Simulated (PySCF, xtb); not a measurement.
CH4Cl2FNSi, SMILES N[Si](Cl)(Cl)CF.

GFN2-xTB (xtb 6.7.1) at its own geometry gives an orbital gap of 6.41 eV and a dipole moment of 1.75 D.

Geometry: B3LYP-D3(BJ)/def2-SVP. This is a generated structure with no PubChem entry under its InChIKey; it may be hypothetical. Other conformers were not sampled.

Problem. What does PBE/def2-TZVP (PySCF) give? (The exact figures need the calculation; the answer reports its results.)

Solution. gap 6.22 eV (levels -6.75 and -0.53 eV), dipole 2.15 D.
